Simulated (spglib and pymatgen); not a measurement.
**AlPt2 in Pmma**

Space group Pmma (No. 51); a = 16.370 Å, b = 3.925 Å, c = 5.464 Å, α = β = γ = 90.00°

| atom | site | symmetry | x | y | z |
|---|---|---|---|---|---|
| Al | 2e | mm2 | 0.7500 | 0.0000 | 0.2076 |
| Al | 4i | .m. | 0.0911 | 0.0000 | 0.3092 |
| Al | 2b | .2/m. | 0.0000 | 0.5000 | 0.0000 |
| Pt | 4j | .m. | 0.1563 | 0.5000 | 0.0511 |
| Pt | 4j | .m. | 0.1676 | 0.5000 | 0.5550 |
| Pt | 2e | mm2 | 0.2500 | 0.0000 | 0.2709 |
| Pt | 2d | .2/m. | 0.5000 | 0.5000 | 0.5000 |
| Pt | 4i | .m. | 0.5691 | 0.0000 | 0.2026 |

### Question
Generate every atomic position in the conventional cell.

### Answer
24 atoms, in fractional coordinates:

| atom | x | y | z |
|---|---|---|---|
| Al | 0.2500 | 0.0000 | 0.7924 |
| Al | 0.7500 | 0.0000 | 0.2076 |
| Al | 0.0911 | 0.0000 | 0.3092 |
| Al | 0.4089 | 0.0000 | 0.3092 |
| Al | 0.5911 | 0.0000 | 0.6908 |
| Al | 0.9089 | 0.0000 | 0.6908 |
| Al | 0.0000 | 0.5000 | 0.0000 |
| Al | 0.5000 | 0.5000 | 0.0000 |
| Pt | 0.1563 | 0.5000 | 0.0511 |
| Pt | 0.3437 | 0.5000 | 0.0511 |
| Pt | 0.6563 | 0.5000 | 0.9489 |
| Pt | 0.8437 | 0.5000 | 0.9489 |
| Pt | 0.1676 | 0.5000 | 0.5550 |
| Pt | 0.3324 | 0.5000 | 0.5550 |
| Pt | 0.6676 | 0.5000 | 0.4450 |
| Pt | 0.8324 | 0.5000 | 0.4450 |
| Pt | 0.2500 | 0.0000 | 0.2709 |
| Pt | 0.7500 | 0.0000 | 0.7291 |
| Pt | 0.0000 | 0.5000 | 0.5000 |
| Pt | 0.5000 | 0.5000 | 0.5000 |
| Pt | 0.0691 | 0.0000 | 0.7974 |
| Pt | 0.4309 | 0.0000 | 0.7974 |
| Pt | 0.5691 | 0.0000 | 0.2026 |
| Pt | 0.9309 | 0.0000 | 0.2026 |

Structure: Materials Project mp-16960, relaxed with DFT. (spglib and pymatgen; tolerance 0.01 Å.)
